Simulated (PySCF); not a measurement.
Gas-phase reaction: GeF3 + NH3 = GeH2F2 + HF + N

Energies from PySCF (xtb for GFN2), thermal terms from the rigid-rotor harmonic-oscillator model, ideal gas at 1 bar. † marks an energy on the PBE0/def2-TZVP geometry and frequencies; other levels use their own. 6-31G* has spherical d functions here. Open shells (unrestricted): GeF3 (multiplicity 2), N (multiplicity 4); the rest are closed-shell singlets. GFN2 has no spin-polarisation term. B3LYP is the form with VWN-RPA correlation. Ge: all electrons, no relativistic terms. GeF3, GeH2F2: computed as isolated molecules; such fragments, hydroxides, amides, oligomers or adducts are transient or little studied in the gas.

PBE/def2-TZVP† gives ΔH°(298 K) = 490 kJ.

What do B3LYP/def2-TZVP†, GFN2-xTB, HF/6-31G* give?

B3LYP/def2-TZVP†: 447 kJ; GFN2-xTB: 839 kJ; HF/6-31G*: 187 kJ. For scale, ΔH°(298 K) is 490 kJ at this level, 444 kJ at ωB97M-V/def2-TZVP†, and runs from 187 to 839 kJ over the 20 levels computed.
